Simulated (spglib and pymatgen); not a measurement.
Space group P4/mmm (No. 123); a = b = 2.512 Å, c = 3.531 Å, α = β = γ = 90.00°

```tsv
atom	site	symmetry	x	y	z
Fe	1a	4/mmm	0.0000	0.0000	0.0000
Ni	1d	4/mmm	0.5000	0.5000	0.5000
```

**Question.** Describe the stacking of atomic layers parallel to (101) and the surface mesh of an ideal cut.

**Answer.** Surface mesh 2.512 Å × 4.333 Å, angle 90.0°, area 10.89 Å². The stacking repeats (up to a lateral shift) every 2.047 Å. Layers (atoms within 0.1 Å grouped), per mesh:

```tsv
layer	height (Å)	atoms	gap to next (Å)
1	0.00	Ni Fe	2.05
```

Coordinates from mp-2213 of the Materials Project (computed, not measured). (spglib and pymatgen; tolerance 0.01 Å.)
